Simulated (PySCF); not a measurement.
C4H11O2Si, doublet, at a GFN2-xTB geometry. Base run: HF/6-31G (PySCF).

Input for PySCF:
```python
from pyscf import gto, scf

mol = gto.Mole()
mol.atom = '''
    C    -1.922225    2.105258    0.527756
    O    -0.888926    1.284827    0.314976
    Si   -0.719509   -0.154730   -0.453252
    C    -1.819656   -1.512008    0.272360
    O     0.788049   -0.644434   -0.165722
    C     2.003887    0.026646   -0.372339
    C     3.128208   -0.745431    0.300347
    H    -1.733229    2.953137    1.156157
    H    -2.916279    1.802528    0.260255
    H    -0.978354    0.073643   -1.880230
    H    -2.865070   -1.227414    0.203677
    H    -1.593960   -1.694697    1.319164
    H    -1.698957   -2.449027   -0.259099
    H     1.937069    1.040279    0.037277
    H     2.187500    0.105424   -1.450681
    H     3.184548   -1.750001   -0.110422
    H     4.075823   -0.238947    0.138649
    H     2.939772   -0.818646    1.368001
'''
mol.basis = '6-31g'
mol.charge = 0
mol.spin = 1
mol.verbose = 4
mol.build()

mf = scf.UHF(mol)
mf.kernel()
```

The base run was repeated with changes; each row names its change, and settings that it needs were set with it.

| change | ΔE vs base (mEh) | fitting functions | dipole (D) |
|---|---|---|---|
| base | 0.000 | - | 1.22 |
| auxbasis = cc-pvdz-jkfit | 0.297 | 785 | 1.22 |
| auxbasis = def2-tzvp-ri | -2.391 | 734 | 1.22 |
| auxbasis = cc-pvqz-jkfit | 0.030 | 1345 | 1.22 |
| auxbasis = even-tempered beta=3.0 | -0.757 | 439 | 1.23 |
| auxbasis = def2-universal-jfit | 1574.2 | 466 | 1.21 |
| auxbasis = even-tempered beta=2.0 | 0.715 | 656 | 1.23 |
| auxbasis = default (with mf = mf.density_fit()) | 0.297 | 785 | 1.22 |
| auxbasis = even-tempered beta=1.6 | 0.817 | 972 | 1.23 |
| auxbasis = cc-pvtz-ri | 2.794 | 938 | 1.22 |

A fitting set is made for a task (jfit for Coulomb, jkfit for Coulomb and exchange, ri for correlation) and for a family of orbital bases.

Open shells are given as the SCF converged; they aren't shown to be the lowest states, and a large step between rows can be another state.
